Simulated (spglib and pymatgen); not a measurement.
```cif
data_Ba4Fe2O12W2
_chemical_formula_sum 'Ba4 Fe2 W2 O12'
_space_group_name_H-M_alt 'I4/mmm'
_space_group_IT_number 139
_space_group_name_Hall '-I 4 2'
_cell_length_a 5.92270
_cell_length_b 5.92270
_cell_length_c 8.12682
_cell_angle_alpha 90.000
_cell_angle_beta 90.000
_cell_angle_gamma 90.000
loop_
_atom_site_label
_atom_site_type_symbol
_atom_site_symmetry_multiplicity
_atom_site_Wyckoff_symbol
_atom_site_fract_x
_atom_site_fract_y
_atom_site_fract_z
_atom_site_occupancy
Ba1 Ba 4 d 0.00000 0.50000 0.25000 1
Fe1 Fe 2 b 0.00000 0.00000 0.50000 1
W1 W 2 a 0.00000 0.00000 0.00000 1
O1 O 8 h 0.23390 0.23390 0.00000 1
O2 O 4 e 0.00000 0.00000 0.24225 1
```

Question: Compute the powder pattern for Ag Kα radiation (λ = 0.560885 Å).

Answer: Simulated powder pattern, Ag Kα, λ = 0.560885 Å (kinematic, ideal powder, no thermal factors, no anomalous dispersion; the 30 strongest lines at most, above 1 %, up to 2θ = 30°):

```csv
2θ (°),d (Å),I/Imax (%),hkl
6.72,4.786,24,(101)
10.87,2.961,52,(200)
11.04,2.916,100,(112)
12.79,2.518,8.9,(211)
13.07,2.463,4.7,(103)
13.46,2.393,3.6,(202)
15.39,2.094,34,(220)
15.87,2.032,16,(004)
16.81,1.918,1.9,(301)
17.03,1.894,4.1,(213)
18.98,1.701,48,(312)
19.27,1.675,23,(204)
20.06,1.610,4.0,(321)
20.61,1.567,1.7,(105)
21.84,1.481,12,(400)
22.18,1.458,23,(224)
22.87,1.415,2.4,(411)
23.03,1.405,2.5,(323)
23.36,1.385,2.1,(215)
24.45,1.324,12,(420)
24.53,1.320,12,(332)
25.14,1.289,11,(116)
25.53,1.269,1.7,(413)
27.11,1.197,12,(404)
27.69,1.172,2.0,(431)+(501)
28.10,1.155,1.6,(325)
29.09,1.117,14,(512)
29.28,1.109,13,(424)
29.61,1.098,13,(316)
29.95,1.085,1.5,(433)+(503)
```

The structure is the DFT-relaxed one (GGA, GGA+U or r2SCAN) of Materials Project entry mp-18845. Worked out with spglib and pymatgen to 0.01 Å.
